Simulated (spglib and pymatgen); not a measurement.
Space group Pm-3m (No. 221); a = 4.657 Å, b = 4.657 Å, c = 4.657 Å, α = 90.00°, β = 90.00°, γ = 90.00°

| atom | site | symmetry | x | y | z |
|---|---|---|---|---|---|
| Tm | 3c | 4/mm.m | 0.0000 | 0.5000 | 0.5000 |
| Al | 1a | m-3m | 0.0000 | 0.0000 | 0.0000 |
| N | 1b | m-3m | 0.5000 | 0.5000 | 0.5000 |

### Question
What layers does a cut along (211) meet, and what is the surface unit cell?

### Answer
Surface mesh 6.586 Å × 8.067 Å, angle 90.0°, area 53.13 Å². The stacking repeats (up to a lateral shift) every 1.901 Å. Layers (atoms within 0.1 Å grouped), per mesh:

```csv
layer,height (Å),atoms,gap to next (Å)
1,0.00,N Tm Al,0.95
2,0.95,Tm2,0.95
```

Coordinates from mp-1018641 of the Materials Project (computed, not measured). Analysis: spglib and pymatgen, 0.01 Å.
